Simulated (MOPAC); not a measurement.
Input file for MOPAC: AM1 on CH4O2Pb (SMILES C[O][Pb][OH]), a point of a torsion scan.

```
AM1 1SCF PRECISE CHARGE=0 THREADS=1
CH4O2Pb

C     -1.52578620 1     0.23228655 1     0.54169394 1
O     -0.39743920 1     0.61705763 1    -0.15957579 1
Pb     1.14396425 1     0.25630331 1    -1.49155504 1
O      1.58617277 1    -1.80749882 1    -1.36504559 1
H     -2.42882992 1     0.48836511 1    -0.02782724 1
H     -1.56597153 1     0.76227768 1     1.50205953 1
H     -1.53951473 1    -0.84707577 1     0.74322846 1
H      1.16128648 1    -2.47807534 1    -0.83916670 1
```

It printed:

```
*******************************************************************************
 **                                                                           **
 **                              MOPAC v23.2.5                                **
 **                                                                           **
 *******************************************************************************
 ** MOPAC's Digital Object Identifier: https://doi.org/10.5281/zenodo.6511958 **
 **                                                                           **
 ** Please cite the open-source release paper for use of this MOPAC version:  **
 ** J. E. Moussa and J. J. P. Stewart (2026)                                  **
 ** MOPAC: An open-source semiempirical molecular orbital program             **
 ** J. Open Source Softw., 11(119), 8025, https://doi.org/10.21105/joss.08025 **
 *******************************************************************************

                              AM1 CALCULATION RESULTS

 *******************************************************************************
 *  AM1        - The AM1 Hamiltonian to be used
 *
 *
 *
 *                 CHARGE ON SYSTEM = 0
 *
 *
 *
 *  PRECISE    - TIGHTER CRITERIA TO BE USED
 *  1SCF       - DO 1 SCF AND THEN STOP
 *  THREADS=1  - MULTI-THREADING NOT USED
 *  T=         - A TIME OF 172800.0 SECONDS REQUESTED
 *  DUMP=N     - RESTART FILE WRITTEN EVERY 7200.0 SECONDS REQUESTED
 *******************************************************************************
AM1 1SCF PRECISE CHARGE=0 THREADS=1
 CH4O2Pb

   ATOM   CHEMICAL          X               Y               Z
  NUMBER   SYMBOL      (ANGSTROMS)     (ANGSTROMS)     (ANGSTROMS)

     1       C         -1.52578620  *   0.23228655  *   0.54169394  *
     2       O         -0.39743920  *   0.61705763  *  -0.15957579  *
     3      Pb          1.14396425  *   0.25630331  *  -1.49155504  *
     4       O          1.58617277  *  -1.80749882  *  -1.36504559  *
     5       H         -2.42882992  *   0.48836511  *  -0.02782724  *
     6       H         -1.56597153  *   0.76227768  *   1.50205953  *
     7       H         -1.53951473  *  -0.84707577  *   0.74322846  *
     8       H          1.16128648  *  -2.47807534  *  -0.83916670  *



          CARTESIAN COORDINATES

    NO.       ATOM           X           Y           Z

     1         C         -1.5258      0.2323      0.5417
     2         O         -0.3974      0.6171     -0.1596
     3        Pb          1.1440      0.2563     -1.4916
     4         O          1.5862     -1.8075     -1.3650
     5         H         -2.4288      0.4884     -0.0278
     6         H         -1.5660      0.7623      1.5021
     7         H         -1.5395     -0.8471      0.7432
     8         H          1.1613     -2.4781     -0.8392

  H: (AM1): M.J.S. DEWAR ET AL, J. AM. CHEM. SOC. 107 3902-3909 (1985)
  C: (AM1): M.J.S. DEWAR ET AL, J. AM. CHEM. SOC. 107 3902-3909 (1985)
  O: (AM1): M.J.S. DEWAR ET AL, J. AM. CHEM. SOC. 107 3902-3909 (1985)
 Pb: (AM1): J. J. P. STEWART, J. MOL. MOD., 10, 155-164 (2004)

           Empirical Formula: C H4 O2 Pb  =     8 atoms



      MOLECULAR POINT GROUP   :   C1


      RHF CALCULATION, NO. OF DOUBLY OCCUPIED LEVELS = 12


 -------------------------------------------------------------------------------
 AM1 1SCF PRECISE CHARGE=0 THREADS=1
 CH4O2Pb



     1SCF WAS SPECIFIED, SO BFGS WAS NOT USED
     SCF FIELD WAS ACHIEVED


                              AM1 CALCULATION
                                                       MOPAC v23.2.5 Linux




          FINAL HEAT OF FORMATION =        -76.95332 KCAL/MOL =    -321.97268 KJ/MOL


          COSMO AREA              =        122.00 SQUARE ANGSTROMS
          COSMO VOLUME            =        106.51 CUBIC ANGSTROMS

          IONIZATION POTENTIAL    =          9.577354 EV
          HOMO LUMO ENERGIES (EV) =         -9.577 -0.897
          NO. OF FILLED LEVELS    =         12
          MOLECULAR WEIGHT        =        255.2414         POINT GROUP:  C1

          MOLECULAR DIMENSIONS (Angstroms)

            Atom       Atom       Distance
            H     6    O     4     4.97595
            H     7   Pb     3     2.75086
            H     5    H     8     1.86182


          SCF CALCULATIONS        =          1





   ATOM   CHEMICAL          X               Y               Z
  NUMBER   SYMBOL      (ANGSTROMS)     (ANGSTROMS)     (ANGSTROMS)

     1       C         -1.52578620  *   0.23228655  *   0.54169394  *
     2       O         -0.39743920  *   0.61705763  *  -0.15957579  *
     3      Pb          1.14396425  *   0.25630331  *  -1.49155504  *
     4       O          1.58617277  *  -1.80749882  *  -1.36504559  *
     5       H         -2.42882992  *   0.48836511  *  -0.02782724  *
     6       H         -1.56597153  *   0.76227768  *   1.50205953  *
     7       H         -1.53951473  *  -0.84707577  *   0.74322846  *
     8       H          1.16128648  *  -2.47807534  *  -0.83916670  *

                             CARTESIAN COORDINATES

   1    C       -1.525786200     0.232286550     0.541693940
   2    O       -0.397439200     0.617057630    -0.159575790
   3   Pb        1.143964250     0.256303310    -1.491555040
   4    O        1.586172770    -1.807498820    -1.365045590
   5    H       -2.428829920     0.488365110    -0.027827240
   6    H       -1.565971530     0.762277680     1.502059530
   7    H       -1.539514730    -0.847075770     0.743228460
   8    H        1.161286480    -2.478075340    -0.839166700


           Empirical Formula: C H4 O2 Pb  =     8 atoms



      MOLECULAR POINT GROUP   :   C1


                  EIGENVALUES
 -35.76332 -33.47338 -26.00124 -18.71042 -15.42665 -14.48799 -14.44705 -13.17320
 -10.85588 -10.46378  -9.70023  -9.57735  -0.89671  -0.13713   0.16510   5.31873
   5.35556   5.54821   6.85891   7.33397


              NET ATOMIC CHARGES AND DIPOLE CONTRIBUTIONS

  ATOM NO.   TYPE          CHARGE      No. of ELECS.   s-Pop       p-Pop
    1          C           0.036395        3.9636     1.20470     2.75891
    2          O          -0.717858        6.7179     1.83980     4.87806
    3         Pb           1.181763        2.8182     1.91514     0.90310
    4          O          -0.760057        6.7601     1.84725     4.91281
    5          H           0.022285        0.9777     0.97772
    6          H           0.031847        0.9682     0.96815
    7          H           0.015950        0.9840     0.98405
    8          H           0.189674        0.8103     0.81033
 DIPOLE           X         Y         Z       TOTAL
 POINT-CHG.     2.247     3.813    -3.319     5.532
 HYBRID        -1.556    -1.942     1.690     3.008
 SUM            0.691     1.871    -1.629     2.575


          ATOMIC ORBITAL ELECTRON POPULATIONS

     Atom    s        px        py        pz
    1  C   1.20470   0.87381   0.94774   0.93736
    2  O   1.83980   1.41127   1.80872   1.65807
    3 Pb   1.91514   0.28283   0.32211   0.29816
    4  O   1.84725   1.73408   1.50749   1.67124
    5  H   0.97772
    6  H   0.96815
    7  H   0.98405
    8  H   0.81033

 **********************
 *                    *
 * JOB ENDED NORMALLY *
 *                    *
 **********************




 == MOPAC DONE ==
```

The run finished.

Cost: very roughly 0.020 core-seconds.
